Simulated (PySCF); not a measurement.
Gas-phase reaction: 2 GeH₃F + 2 F → 2 GeF₂ + 3 H₂

Computed with PySCF and rigid-rotor harmonic-oscillator thermochemistry at 1 bar. † marks an energy on the PBE0/def2-TZVP geometry and frequencies; other levels use their own. MP2 and CCSD(T) freeze the core. Open shells (unrestricted): F (multiplicity 2); the rest are closed-shell singlets. Spin-orbit splitting is ignored; it lowers the true energy and changes the entropy of F. B3LYP is the form with VWN-RPA correlation. Ge: all electrons, no relativistic terms. MP2 isn't extrapolated to the basis-set limit. CCSD(T) isn't extrapolated to the basis-set limit.

```
level               ΔH°(298 K), kJ
------------------  --------------
B3LYP/def2-TZVP†              -767
CCSD(T)/def2-SVP†              ___
MP2/def2-SVP†                  ___
MP2/def2-TZVPP†               -750
PBE/def2-SVP                   ___
PBE/def2-TZVP†                -801
ωB97M-V/def2-TZVP†            -752
```

Q: Some entries are withheld; supply them.

A: 
- CCSD(T)/def2-SVP†, ΔH°(298 K), kJ: -636
- MP2/def2-SVP†, ΔH°(298 K), kJ: -680
- PBE/def2-SVP, ΔH°(298 K), kJ: -772
